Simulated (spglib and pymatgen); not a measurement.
Space group P6₃mc (No. 186); a = b = 4.873 Å, c = 7.707 Å, α = β = 90.00°, γ = 120.00°

| atom | site | symmetry | x | y | z |
|---|---|---|---|---|---|
| Yb | 2a | 3m. | 0.0000 | 0.0000 | 0.2514 |
| Sn | 2b | 3m. | 0.3333 | 0.6667 | 0.0389 |
| Hg | 2b | 3m. | 0.3333 | 0.6667 | 0.4397 |

**Question.** Decompose the zone-centre vibrations into irreducible representations and say which are IR or Raman active.

**Answer.** Point group 6mm, 6 atoms in the primitive cell, 18 modes. Γ = 3A1 + 3B1 + 3E1 + 3E2. Acoustic: A1 + E1. IR active: 2A1 + 2E1. Raman active: 2A1 + 2E1 + 3E2. Silent: 3B1. (Labels as in phonopy's character tables, standard setting.)

Coordinates from mp-1077226 of the Materials Project (computed, not measured). Analysis: spglib and pymatgen, 0.01 Å.
